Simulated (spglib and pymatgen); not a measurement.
Fe5Te6(ClO9)2 in P-1

Space group P-1 (No. 2); a = 4.9761 Å, b = 9.3619 Å, c = 10.6396 Å, α = 106.04°, β = 90.80°, γ = 104.02°

```
atom  site  symmetry       x       y       z
----  ----  --------  ------  ------  ------
Fe      2i         1  0.2931  0.5861  0.0458
Fe      2i         1  0.5081  0.0842  0.8017
Fe      1b        -1  0.0000  0.0000  0.5000
Te      2i         1  0.1804  0.3505  0.7028
Te      2i         1  0.0884  0.1988  0.0693
Te      2i         1  0.5905  0.2340  0.3928
Cl      2i         1  0.2391  0.4468  0.3679
O       2i         1  0.5428  0.7096  0.2097
O       2i         1  0.0954  0.8418  0.3340
O       2i         1  0.3695  0.3835  0.0560
O       2i         1  0.2120  0.0578  0.9306
O       2i         1  0.7286  0.0522  0.3760
O       2i         1  0.4142  0.1239  0.2209
O       2i         1  0.0618  0.4669  0.8691
O       2i         1  0.2989  0.1814  0.4997
O       2i         1  0.2038  0.7820  0.0453
```

### Question
Decompose the zone-centre vibrations into irreducible representations and say which are IR or Raman active.

### Answer
Point group -1, 31 atoms in the primitive cell, 93 modes. Γ = 45Ag + 48Au. Acoustic: 3Au. IR active: 45Au. Raman active: 45Ag. Silent: none. (Labels as in phonopy's character tables, standard setting.)

Coordinates from mp-645953 of the Materials Project (computed, not measured). By spglib and pymatgen, symprec 0.01 Å.
